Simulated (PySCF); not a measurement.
## From computed data to an observable: entropy of an ideal gas

C2H3BF2O, SMILES FB1OC[C@H]1F.

Geometry: B3LYP-D3(BJ)/def2-SVP. The structure was generated by enumeration; whether it is a known compound was not checked.

B3LYP-D3(BJ)/def2-SVP in PySCF 2.14.0 gives the harmonic wavenumbers 145, 189, 351, 450, 625, 642, 810, 888, 958, 1042, 1142, 1157, 1186, 1199, 1315, 1405, 1469, 1552, 3065, 3075, 3143 cm⁻¹ and the rotational temperatures 0.2587, 0.1593, 0.1062 K. The molar mass is 91.85 g/mol, the symmetry number 1, the spin multiplicity 1.

### Question
Work out the entropy at 298.15 K and 1 atm in the rigid-rotor, harmonic-oscillator model.

### Answer

Translation (Sackur–Tetrode at 1 atm): S = R[1.5 ln M + 2.5 ln T − 1.16487] = 165.1 J/(mol K).
Rotation: q = (√π/σ) T^1.5/√(θA θB θC) = 138000, S = R[ln q + 3/2] = 110.9 J/(mol K).
Vibration: with u = 1.4388 ν/T, each mode gives R[u/(e^u − 1) − ln(1 − e^−u)]:
```json
[
 {"ν (cm⁻¹)": "145", "modes": "1", "u": "0.70", "S (J/(mol K))": "11.45"},
 {"ν (cm⁻¹)": "189", "modes": "1", "u": "0.91", "S (J/(mol K))": "9.36"},
 {"ν (cm⁻¹)": "351", "modes": "1", "u": "1.69", "S (J/(mol K))": "4.86"},
 {"ν (cm⁻¹)": "450", "modes": "1", "u": "2.17", "S (J/(mol K))": "3.33"},
 {"ν (cm⁻¹)": "625", "modes": "1", "u": "3.02", "S (J/(mol K))": "1.71"},
 {"ν (cm⁻¹)": "642", "modes": "1", "u": "3.10", "S (J/(mol K))": "1.60"},
 {"ν (cm⁻¹)": "810", "modes": "1", "u": "3.91", "S (J/(mol K))": "0.83"},
 {"ν (cm⁻¹)": "888", "modes": "1", "u": "4.29", "S (J/(mol K))": "0.61"},
 {"ν (cm⁻¹)": "958", "modes": "1", "u": "4.62", "S (J/(mol K))": "0.46"},
 {"ν (cm⁻¹)": "1042", "modes": "1", "u": "5.03", "S (J/(mol K))": "0.33"},
 {"ν (cm⁻¹)": "1142", "modes": "1", "u": "5.51", "S (J/(mol K))": "0.22"},
 {"ν (cm⁻¹)": "1157", "modes": "1", "u": "5.58", "S (J/(mol K))": "0.21"},
 {"ν (cm⁻¹)": "1186", "modes": "1", "u": "5.72", "S (J/(mol K))": "0.18"},
 {"ν (cm⁻¹)": "1199", "modes": "1", "u": "5.79", "S (J/(mol K))": "0.17"},
 {"ν (cm⁻¹)": "1315", "modes": "1", "u": "6.35", "S (J/(mol K))": "0.11"},
 {"ν (cm⁻¹)": "1405", "modes": "1", "u": "6.78", "S (J/(mol K))": "0.07"},
 {"ν (cm⁻¹)": "1469", "modes": "1", "u": "7.09", "S (J/(mol K))": "0.06"},
 {"ν (cm⁻¹)": "1552", "modes": "1", "u": "7.49", "S (J/(mol K))": "0.04"}
]
```
The stiffer modes add less than 0.005 each. Sum 35.6 J/(mol K).
Spin: R ln 1 = 0.0 J/(mol K).
Total 311.6 J/(mol K); the program's own thermochemistry gives 311.6. Translation makes up 53 % and vibration 11 %. Anharmonicity, hindered rotation and orbital degeneracy are left out.
